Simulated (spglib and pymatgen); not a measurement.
Simulated powder pattern, Cu Kα1, λ = 1.54056 Å (kinematic, ideal powder, no thermal factors, no anomalous dispersion; the 14 strongest lines at most, above 1 %, up to 2θ = 90°):

| 2θ (°) | I/Imax (%) |
|---|---|
| 11.66 | 53 |
| 17.92 | 38 |
| 20.04 | 100 |
| 21.38 | 89 |
| 23.45 | 37 |
| 23.57 | 100 |
| 23.79 | 63 |
| 24.47 | 23 |
| 30.53 | 96 |
| 31.53 | 67 |
| 34.24 | 22 |
| 35.49 | 23 |
| 36.69 | 61 |
| 40.57 | 22 |

Task: Pick the candidate that matches the pattern.
A. Ti2Ni(PO5)2, P2₁/c (No. 14), a = 7.4167 Å, b = 7.4298 Å, c = 7.4382 Å, α = γ = 90.00°, β = 119.76°
B. TiP2PbO8, C2/c (No. 15), a = 16.8781 Å, b = 5.2329 Å, c = 8.3208 Å, α = γ = 90.00°, β = 116.06°
C. Ti4Pb2O9F2, C2/m (No. 12), a = 15.0237 Å, b = 3.8435 Å, c = 10.4960 Å, α = γ = 90.00°, β = 133.53°
D. SrTi(PO4)2, C2/c (No. 15), a = 16.6700 Å, b = 5.2372 Å, c = 8.2242 Å, α = γ = 90.00°, β = 116.46°

Result: B, TiP2PbO8, C2/c (No. 15), a = 16.8781 Å, b = 5.2329 Å, c = 8.3208 Å, α = γ = 90.00°, β = 116.06°

Other candidates: Ti2Ni(PO5)2, DFT-relaxed, Materials Project mp-18281; SrTi(PO4)2, DFT-relaxed, Materials Project mp-1191111; Ti4Pb2O9F2, DFT-relaxed, Materials Project mp-1105287.

The structure is the DFT-relaxed one (GGA, GGA+U or r2SCAN) of Materials Project entry mp-1191155. Analysis: spglib and pymatgen, 0.01 Å.
